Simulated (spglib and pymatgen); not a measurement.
Space group Cmcm (No. 63); a = 4.0516 Å, b = 27.3857 Å, c = 5.9142 Å, α = 90.00°, β = 90.00°, γ = 90.00°

```json
[
 {"atom": "Ba", "site": "4c", "symmetry": "m2m", "x": "0.0000", "y": "0.7027", "z": "0.2500"},
 {"atom": "Ba", "site": "4c", "symmetry": "m2m", "x": "0.0000", "y": "0.4472", "z": "0.2500"},
 {"atom": "Ta", "site": "4c", "symmetry": "m2m", "x": "0.0000", "y": "0.1617", "z": "0.7500"},
 {"atom": "Ta", "site": "4c", "symmetry": "m2m", "x": "0.0000", "y": "0.0566", "z": "0.2500"},
 {"atom": "O", "site": "4a", "symmetry": "2/m..", "x": "0.0000", "y": "0.0000", "z": "0.0000"},
 {"atom": "O", "site": "8f", "symmetry": "m..", "x": "0.0000", "y": "0.1015", "z": "0.0032"},
 {"atom": "O", "site": "8f", "symmetry": "m..", "x": "0.0000", "y": "0.2075", "z": "0.5233"},
 {"atom": "O", "site": "4c", "symmetry": "m2m", "x": "0.0000", "y": "0.5502", "z": "0.2500"},
 {"atom": "O", "site": "4c", "symmetry": "m2m", "x": "0.0000", "y": "0.3480", "z": "0.2500"}
]
```

Q: Do the factor-group analysis of the Γ-point phonons.

A: Point group mmm, 22 atoms in the primitive cell, 66 modes. Γ = 10Ag + 8B1g + 2B2g + 10B3g + 3Au + 12B1u + 12B2u + 9B3u. Acoustic: B1u + B2u + B3u. IR active: 11B1u + 11B2u + 8B3u. Raman active: 10Ag + 8B1g + 2B2g + 10B3g. Silent: 3Au. (Labels as in phonopy's character tables, standard setting.)

Q: Which tensor components does the point group allow?

A: 
```
Property                                                                                Value
------------------------  -------------------------------------------------------------------
Point group                                                                               mmm
Centre of inversion                                                                       yes
Chiral (Sohncke) group                                                                     no
Spontaneous polarisation                                                            forbidden
Dielectric tensor                                       3 independent; non-zero ε11, ε22, ε33
Piezoelectric tensor                                                                 all zero
Elastic tensor            9 independent; non-zero C11, C12, C13, C22, C23, C33, C44, C55, C66
```

(Cartesian frame: a along x, b in the xy plane; Voigt indices.)

Structure: Materials Project mp-770239, relaxed with DFT. By spglib and pymatgen, symprec 0.01 Å.
